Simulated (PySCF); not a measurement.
Gas-phase reaction: 4 GaNH2 + 3 C3H8 = 3 Ga(CH3)2NH2 + GaH(CH3)2 + HCN

Method: PySCF energies plus ideal-gas RRHO corrections (1 bar). † marks an energy on the PBE0/def2-TZVP geometry and frequencies; other levels use their own. MP2 and CCSD(T) freeze the core. 6-31G* has spherical d functions here. All species are closed-shell singlets. B3LYP is the form with VWN-RPA correlation. Ga: all electrons, no relativistic terms. Methyl groups turn as free rotors in Ga(CH3)2NH2, GaH(CH3)2. GaNH2, Ga(CH3)2NH2, GaH(CH3)2: computed as isolated molecules; such fragments, hydroxides, amides, oligomers or adducts are transient or little studied in the gas. MP2 isn't extrapolated to the basis-set limit; its ΔH°(298 K) is -112.0 kJ in def2-SVP and -176.6 kJ in def2-TZVPP. CCSD(T) isn't extrapolated to the basis-set limit. The harmonic model lacks anharmonicity and excited electronic states, which grow with temperature; levels with a mode under 35 cm⁻¹ are left out. Internal rotation in C3H8 is treated as a harmonic vibration of one conformer, which makes the entropy rough.

ΔH° and ΔS° at 298 K: B3LYP/6-31G* 81 kJ, -217 J/K; B3LYP/def2-TZVP† 20 kJ, -222 J/K; CCSD(T)/def2-SVP† -37 kJ, -222 J/K; MP2/def2-SVP† -112 kJ, -222 J/K.

With the heat capacities included, give log10 K (1 bar) at 500, 1000, 1200, 1400, 1600 K from B3LYP/6-31G*, B3LYP/def2-TZVP†, CCSD(T)/def2-SVP†, MP2/def2-SVP†.


```csv
T (K),B3LYP/6-31G*,B3LYP/def2-TZVP†,CCSD(T)/def2-SVP†,MP2/def2-SVP†
500,-19.5,-13.4,-7.5,0.4
1000,-14.4,-11.4,-8.5,-4.5
1200,-13.4,-11.0,-8.5,-5.2
1400,-12.7,-10.7,-8.5,-5.7
1600,-12.2,-10.4,-8.5,-6.1
```
